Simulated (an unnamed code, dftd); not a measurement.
Reaction: H2SO4 (SMILES O=S(=O)(O)O) + H+ → H3SO4+ (SMILES O=S(=O)(O)[OH2+]) (another site lies 15 kcal/mol lower at wB97M-V/def2-TZVPD, the unnamed code)
Each species at its own B3LYP-D3(BJ)/def2-TZVP minimum (unnamed code), one conformer.

Wanted: proton affinity (electronic), positive where energy is released, in kJ/mol. UHF or UKS for unpaired electrons; spin-orbit terms are left out. Cores are frozen in correlated methods. Rows without X2C or -DK are non-relativistic. CBS(X,Y): correlation extrapolated as X^-3, Hartree-Fock from the larger set. A bracket is a step between two methods taken in the basis named. Functionals run without relativity, which enters their misses. '+ core + X2C': CCSD(T) terms for core correlation (cc-pwCVTZ, 1s frozen past Ne) and scalar relativity (cc-pVTZ-DK).

| level | program | proton affinity (kJ/mol) | difference against the last row |
|---|---|---|---|
| HF/cc-pV(Q+d)Z | unnamed code | 650.0 | -22.2 |
| PBE-D4/def2-TZVPD | unnamed code + dftd4 | 695.3 | 23.1 |
| r2SCAN/def2-TZVPD | unnamed code | 688.2 | 16.0 |
| B3LYP-D4/def2-TZVPD | unnamed code + dftd4 | 683.5 | 11.3 |
| B3LYP/def2-TZVPD | unnamed code | 684.5 | 12.3 |
| r2SCANh-D4/def2-TZVPD | unnamed code + dftd4 | 681.0 | 8.8 |
| wB97M-V/def2-TZVPD | unnamed code | 665.1 | -7.1 |
| MP2/cc-pV(Q+d)Z | unnamed code | 678.4 | 6.2 |
| MP2/CBS(cc-pV(T+d)Z,cc-pV(Q+d)Z) | unnamed code | 671.7 | -0.5 |
| CCSD/cc-pV(T+d)Z | unnamed code | 683.0 | 10.8 |
| CCSD/CBS(cc-pV(T+d)Z,cc-pV(Q+d)Z) | unnamed code | 665.2 | -7.0 |
| CCSDT(Q)/cc-pV(D+d)Z | unnamed code | 731.7 | 59.5 |
| CCSD(T)/CBS(cc-pV(T+d)Z,cc-pV(Q+d)Z) + [CCSDT(Q) - CCSD(T)]/cc-pV(D+d)Z + core + X2C | unnamed code | 672.2 | 0.0 |
